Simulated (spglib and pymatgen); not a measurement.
## LaSnPd in P-62m

Space group P-62m (No. 189); a = b = 7.699 Å, c = 4.216 Å, α = β = 90.00°, γ = 120.00°

| atom | site | symmetry | x | y | z |
|---|---|---|---|---|---|
| La | 3f | m2m | 0.0000 | 0.5847 | 0.0000 |
| Sn | 3g | m2m | 0.7533 | 0.7533 | 0.5000 |
| Pd | 2d | -6.. | 0.3333 | 0.6667 | 0.5000 |
| Pd | 1a | -62m | 0.0000 | 0.0000 | 0.0000 |

Task: Generate every atomic position in the conventional cell.

Result: 9 atoms, in fractional coordinates:

```json
[
 {"atom": "La", "x": "0.0000", "y": "0.5847", "z": "0.0000"},
 {"atom": "La", "x": "0.4153", "y": "0.4153", "z": "0.0000"},
 {"atom": "La", "x": "0.5847", "y": "0.0000", "z": "0.0000"},
 {"atom": "Sn", "x": "0.0000", "y": "0.2467", "z": "0.5000"},
 {"atom": "Sn", "x": "0.2467", "y": "0.0000", "z": "0.5000"},
 {"atom": "Sn", "x": "0.7533", "y": "0.7533", "z": "0.5000"},
 {"atom": "Pd", "x": "0.3333", "y": "0.6667", "z": "0.5000"},
 {"atom": "Pd", "x": "0.6667", "y": "0.3333", "z": "0.5000"},
 {"atom": "Pd", "x": "0.0000", "y": "0.0000", "z": "0.0000"}
]
```

Structure: Materials Project mp-12510, relaxed with DFT. Analysis: spglib and pymatgen, 0.01 Å.
